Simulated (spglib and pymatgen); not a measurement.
This cell was written in a non-standard basis with a shifted origin.

```yaml
crystal:
  lattice:
    - [-5.90756, -5.90756, -11.81511]
    - [11.81511, 5.90756, 5.90756]
    - [0.00000, -5.90756, -5.90756]
  atoms:
    - { symbol: Co, position: [0.98334, 0.67468, 0.02702] }
    - { symbol: Co, position: [0.98334, 0.67468, 0.52702] }
    - { symbol: Co, position: [0.48334, 0.17468, 0.02702] }
    - { symbol: Co, position: [0.48334, 0.17468, 0.52702] }
    - { symbol: Co, position: [0.48334, 0.67468, 0.02702] }
    - { symbol: Co, position: [0.98334, 0.17468, 0.02702] }
    - { symbol: Co, position: [0.48334, 0.67468, 0.52702] }
    - { symbol: Ga, position: [0.36642, 0.71199, 0.98971] }
    - { symbol: Ga, position: [0.98334, 0.02045, 0.06433] }
    - { symbol: Ga, position: [0.60026, 0.63737, 0.06433] }
    - { symbol: Ga, position: [0.98334, 0.55346, 0.14824] }
    - { symbol: Ga, position: [0.98334, 0.79590, 0.39068] }
    - { symbol: Ga, position: [0.46822, 0.03834, 0.66336] }
    - { symbol: Ga, position: [0.98334, 0.02045, 0.68125] }
    - { symbol: Ga, position: [0.98334, 0.55346, 0.66336] }
    - { symbol: Ga, position: [0.49846, 0.31102, 0.39068] }
    - { symbol: Ga, position: [0.60026, 0.32891, 0.75587] }
    - { symbol: Ga, position: [0.46822, 0.79590, 0.42092] }
    - { symbol: Ga, position: [0.49846, 0.55346, 0.63312] }
    - { symbol: Ga, position: [0.98334, 0.32891, 0.98971] }
    - { symbol: Ga, position: [0.98334, 0.79590, 0.90580] }
    - { symbol: Ga, position: [0.36642, 0.02045, 0.29817] }
    - { symbol: Ga, position: [0.98334, 0.32891, 0.37279] }
    - { symbol: Ti, position: [0.98334, 0.98122, 0.33356] }
    - { symbol: Ti, position: [0.37026, 0.36814, 0.94664] }
    - { symbol: Ti, position: [0.37026, 0.36814, 0.33356] }
    - { symbol: Ti, position: [0.98334, 0.36814, 0.72048] }
    - { symbol: Ti, position: [0.59642, 0.98122, 0.10740] }
    - { symbol: Ti, position: [0.59642, 0.98122, 0.72048] }
```

Problem. Determine the space group and list the independent atoms.

Solution. Cubic, point group m-3m, Pearson symbol cF116; the primitive cell holds 29 atoms. Sites, in one of the equivalent choices of origin:

Space group Fm-3m (No. 225); a = 11.815 Å, b = 11.815 Å, c = 11.815 Å, α = 90.00°, β = 90.00°, γ = 90.00°

```
atom  site  symmetry       x       y       z
----  ----  --------  ------  ------  ------
Ti     24e      4m.m  0.0000  0.0000  0.3065
Ga     32f       .3m  0.1212  0.1212  0.1212
Ga     32f       .3m  0.3458  0.3458  0.3458
Co      4a      m-3m  0.0000  0.0000  0.0000
Co     24d      m.mm  0.0000  0.2500  0.2500
```

Coordinates from mp-1194136 of the Materials Project (computed, not measured). By spglib and pymatgen, symprec 0.01 Å.
